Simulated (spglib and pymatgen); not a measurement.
Total pair distribution g(r) of the ideal crystal, all pairs weighted alike, broadened by a Gaussian of σ = 0.08 Å:

```
r (Å) | g(r)
      0.9 |  0.00
      1.0 |  0.03
      1.1 | ###### 0.68
      1.2 | ############################# 3.26
      1.3 | ############################## 3.37
      1.4 | ####### 0.75
      1.5 |  0.04
      1.6 |  0.00
      1.7 |  0.00
      1.8 |  0.00
      1.9 |  0.01
      2.0 | # 0.15
      2.1 | ##### 0.61
      2.2 | ##### 0.52
      2.3 | # 0.16
      2.4 | ##### 0.58
      2.5 | ########## 1.11
      2.6 | ####### 0.78
      2.7 | ### 0.38
      2.8 | # 0.14
      2.9 | ###### 0.64
      3.0 | ############### 1.66
      3.1 | ################ 1.84
      3.2 | ################ 1.84
      3.3 | ######################### 2.85
      3.4 | ###################### 2.50
      3.5 | ############ 1.37
      3.6 | ####### 0.78
      3.7 | ######### 0.99
      3.8 | ####### 0.78
      3.9 | #### 0.42
      4.0 | ##### 0.61
      4.1 | ####### 0.73
      4.2 | ##### 0.58
      4.3 | ##### 0.51
      4.4 | ####### 0.80
      4.5 | ############# 1.47
      4.6 | ########### 1.27
      4.7 | ####### 0.77
      4.8 | ######## 0.86
      4.9 | ######### 1.01
      5.0 | ######## 0.86
      5.1 | ##### 0.57
      5.2 | #### 0.47
      5.3 | ####### 0.78
      5.4 | ############## 1.59
      5.5 | ############### 1.66
      5.6 | ######### 0.99
      5.7 | ######## 0.93
      5.8 | ######## 0.85
      5.9 | ######## 0.92
      6.0 | ######### 0.98
```

Task: To which candidate does the pair distribution belong?
A. Cs2K2Cd3O5, P-1 (No. 2), a = 6.7116 Å, b = 9.4389 Å, c = 9.6084 Å, α = 65.65°, β = 73.91°, γ = 71.57°
B. KCd(NO2)3, R3, hexagonal axes (No. 146), a = b = 7.7624 Å, c = 9.3130 Å, α = β = 90.00°, γ = 120.00°
C. K3Co(NO2)6, Fm-3 (No. 202), a = b = c = 10.6879 Å, α = β = γ = 90.00°

Result: B, KCd(NO2)3, R3, hexagonal axes (No. 146), a = b = 7.7624 Å, c = 9.3130 Å, α = β = 90.00°, γ = 120.00°

Other candidates: Cs2K2Cd3O5, DFT-relaxed, Materials Project mp-650532; K3Co(NO2)6, DFT-relaxed, Materials Project mp-20299.

Structure: Materials Project mp-11017, relaxed with DFT. Analysis: spglib and pymatgen, 0.01 Å.
